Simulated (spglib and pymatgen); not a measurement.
**CaLa₃Si₈ in P-4m2**

Space group P-4m2 (No. 115); a = 4.265 Å, b = 4.265 Å, c = 14.162 Å, α = 90.00°, β = 90.00°, γ = 90.00°

| atom | site | symmetry | x | y | z |
|---|---|---|---|---|---|
| Ca | 1b | -4m2 | 0.5000 | 0.5000 | 0.0000 |
| La | 1d | -4m2 | 0.0000 | 0.0000 | 0.5000 |
| La | 2g | 2mm. | 0.0000 | 0.5000 | 0.2492 |
| Si | 2e | 2mm. | 0.0000 | 0.0000 | 0.0835 |
| Si | 2f | 2mm. | 0.5000 | 0.5000 | 0.4155 |
| Si | 2g | 2mm. | 0.5000 | 0.0000 | 0.1647 |
| Si | 2g | 2mm. | 0.5000 | 0.0000 | 0.3338 |

**Question.** List all atoms of the conventional cell.

**Answer.** 12 atoms, in fractional coordinates:

```tsv
atom	x	y	z
Ca	0.5000	0.5000	0.0000
La	0.0000	0.0000	0.5000
La	0.0000	0.5000	0.2492
La	0.5000	0.0000	0.7508
Si	0.0000	0.0000	0.0835
Si	0.0000	0.0000	0.9165
Si	0.5000	0.5000	0.4155
Si	0.5000	0.5000	0.5845
Si	0.0000	0.5000	0.8353
Si	0.5000	0.0000	0.1647
Si	0.0000	0.5000	0.6662
Si	0.5000	0.0000	0.3338
```

The structure is the DFT-relaxed one (GGA, GGA+U or r2SCAN) of Materials Project entry mp-1227076. (spglib and pymatgen; tolerance 0.01 Å.)
